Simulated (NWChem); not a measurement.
Isomers of C$_{4}$H$_{5}$F, each optimised at B3LYP/6-31G* with NWChem, gas phase unless a solvent is named. Flexible species stand in one conformer each, which need not be the lowest. Pople sets run with spherical d functions. Relative energies count from the lowest isomer at each level and are electronic, without zero-point energy, on those geometries.

A: C(=CC)=CF
B: C#C[C@H](C)F
C: C1=CC[C@H]1F
D: C=C/C=C/F

```csv
quantity,A,B,C,D
"relative energy, B3LYP/6-31G* (kcal/mol)",14.8,18.7,11.4,0.0
"relative energy, PBE/def2-TZVP (kcal/mol)",14.5,19.3,10.4,0.0
"relative energy, r2SCAN/def2-TZVP (kcal/mol)",15.7,18.3,11.3,0.0
"relative energy, BLYP/def2-TZVP (kcal/mol)",14.5,18.6,16.6,0.0
```
